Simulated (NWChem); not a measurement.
Two isomers of C$_{4}$H$_{5}$FO, each optimised at PBE0/def2-SVP with NWChem. Flexible species stand in one conformer each, which need not be the lowest. 

A: C(=C=COC)F
B: O=C1CC(F)C1

Question: Which is lower in energy, by how much, and how do their other properties compare?

Answer: B is lower by 40.3 kcal/mol in electronic energy; with zero-point energies, B − A = -39.9 kcal/mol.
|  | A | B |
|---|---|---|
| highest occupied level (eV) | -6.99 | -7.35 |
| orbital gap (eV) | 7.19 | 6.53 |
| dipole (D) | 1.57 | 1.45 |
| highest harmonic frequency (cm⁻¹) | 3193 | 3167 |
| zero-point energy (kcal/mol) | 52.1 | 52.5 |
